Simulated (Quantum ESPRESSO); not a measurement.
# How field gradients follow strain in KRb2ScF6 (Fm-3m)

```
KRb2ScF6
1.0
    0.00000     4.59944     4.59944
    4.59944     0.00000     4.59944
    4.59944     4.59944     0.00000
K Rb Sc F
1 2 1 6
Cartesian
  4.59944   4.59944   4.59944
  6.89916   6.89916   6.89916
  2.29972   2.29972   2.29972
  0.00000   0.00000   0.00000
  2.03672   4.59944   4.59944
  7.16216   4.59944   4.59944
  4.59944   2.03672   4.59944
  4.59944   7.16216   4.59944
  4.59944   4.59944   2.03672
  4.59944   4.59944   7.16216
```
Geometry: a computed entry of the Materials Project; it was not checked against measured cells. It is KRb2ScF6 in Fm-3m; whether this form has been observed was not checked. Stability against distortions was not tested. The run has no spin polarisation.

Isotropic strain: all lattice vectors are scaled together, so the volume changes by about three times as much; fractional positions kept.

Method: field gradients by a PBE PAW density (pw.x of a modified build of Quantum ESPRESSO, JTH datasets) with the all-electron reconstruction of Petrilli and co-workers, 22.5 Ha, k-mesh 4×4×4 through Γ. Values are those of the named site's first atom. Cores are frozen. Against all-electron runs on small test molecules, this scheme's |Vzz| missed by +10 % on K, −11 % on Sc, −6 to +4 % (−29 % in KF) on F. Rb had no test against all-electron runs.

Unchanged cell: Vzz F (a.u.) = 0.176.

**Question.** How do these values move along the path (lattice scale factor: 0.98, 1.02)?

**Answer.** 
```json
[
 {"lattice scale factor": "0.98", "Vzz F (a.u.)": "0.107"},
 {"lattice scale factor": "1", "Vzz F (a.u.)": "0.176"},
 {"lattice scale factor": "1.02", "Vzz F (a.u.)": "0.240"}
]
```
